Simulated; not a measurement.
Subject: the energy of the reaction as written. Reaction: S (Fddd) + Pt (fcc) + 1/2 O2 (gas) → cell A. The sign is products less reactants.

Cell A: a sheet of composition PtSO, 3 atoms, hexagonal cell of 3.36 Å (9.8 Å²), symmetry P3m1 within 0.02 Å, 2.2 Å thick under 16 Å of vacuum, in-plane vectors relaxed; planes from bottom to top: S | Pt | O, its two faces unlike (dipole correction applied); a model cell; spin state with PBE: run without spin, k-point mesh 12×12×1.
```xyz
3
Lattice="3.3563 0.0000 0.0000 -1.6782 2.9067 0.0000 0.0000 0.0000 18.0443" Properties=species:S:1:pos:R:3 pbc="T T T"
Pt     0.0000     1.9378     9.2266
O      1.6782     0.9689    10.2075
S      0.0000     0.0000     8.0232
```

Reference: S (Fddd), 32 atoms in the cell, k-point mesh 4×4×4 on the run's own vectors. Conventional cell: a = 10.321 Å, b = 12.692 Å, c = 24.375 Å, α = β = γ = 90.00°.

Reference: Pt (fcc, Fm-3m), 1 atom in the cell, k-point mesh 26×26×26 on the run's own vectors. Conventional cell: a = b = c = 3.9302 Å, α = β = γ = 90.00°.

Reference: an isolated O2 molecule (triplet) in a box of 11 × 11 × 13 Å.

All numbers come from an electronic-structure code, plane waves with PAW, the program's default PAW set, cutoff 420 eV, 500 eV for r2SCAN. The structures are at rest with PBE+D3(BJ); other levels are single points on them. HSE06 runs on coarser k-point meshes, mended by the PBE difference between the two meshes. Some cells are metallic or hold partly filled levels, where a hybrid on a coarse mesh is less sure. Neutral cells; Fermi-Dirac smearing of at most 0.10 eV in the solids, energies taken to zero width. The lattices are those relaxed with PBE+D3(BJ), so at other levels the solids can be strained, which adds to the spread. Larger cells are relaxed from a start prepared with the learned potential CHGNet, on a coarser mesh till forces fall under 0.03 eV/Å, which some starts already meet. A dispersion term (D3(BJ), or D4 for r2SCAN) was computed beside these levels and is taken off wherever the name lacks it. The PAW files were made for PBE and serve at the other functionals too. Space groups of crystals are read within 0.01 Å. No zero-point or thermal terms. The structures are the rest points that the relaxations reached, not proven lowest. Spin-orbit coupling is left out. Cell A has symmetry P3m1 within 0.02 Å and got no random move, so less symmetric positions, which may lie lower, weren't tried.

Give the value at the level PBE+D3(BJ).

-0.61 eV, for S (Fddd) + Pt (fcc) + 1/2 O2 (gas) → cell A.

What do the other levels give, and how wide is the spread?


```csv
Functional,value (eV),less PBE+D3(BJ)
PBE,-1.01,-0.40
r2SCAN,-1.12,-0.51
r2SCAN+D4,-0.98,-0.37
HSE06,-0.95,-0.34
```

The levels shown span 0.51 eV, from r2SCAN (-1.12) to PBE+D3(BJ) (-0.61).
